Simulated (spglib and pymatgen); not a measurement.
**LaTmO3 in Pnma**

```cif
data_La4O12Tm4
_chemical_formula_sum 'La4 Tm4 O12'
_space_group_name_H-M_alt 'Pnma'
_space_group_IT_number 62
_space_group_name_Hall '-P 2ac 2n'
_cell_length_a 6.05144
_cell_length_b 8.46815
_cell_length_c 5.85709
_cell_angle_alpha 90.000
_cell_angle_beta 90.000
_cell_angle_gamma 90.000
loop_
_atom_site_label
_atom_site_type_symbol
_atom_site_symmetry_multiplicity
_atom_site_Wyckoff_symbol
_atom_site_fract_x
_atom_site_fract_y
_atom_site_fract_z
_atom_site_occupancy
La1 La 4 c 0.04789 0.25000 0.98508 1
Tm1 Tm 4 b 0.00000 0.00000 0.50000 1
O1 O 8 d 0.19521 0.56628 0.19354 1
O2 O 4 c 0.44546 0.25000 0.12436 1
```

**Question.** Decompose the zone-centre vibrations into irreducible representations and say which are IR or Raman active.

**Answer.** Point group mmm, 20 atoms in the primitive cell, 60 modes. Γ = 7Ag + 5B1g + 7B2g + 5B3g + 8Au + 10B1u + 8B2u + 10B3u. Acoustic: B1u + B2u + B3u. IR active: 9B1u + 7B2u + 9B3u. Raman active: 7Ag + 5B1g + 7B2g + 5B3g. Silent: 8Au. (Labels as in phonopy's character tables, standard setting.)

The structure is the DFT-relaxed one (GGA, GGA+U or r2SCAN) of Materials Project entry mp-13374. Analysis: spglib and pymatgen, 0.01 Å.
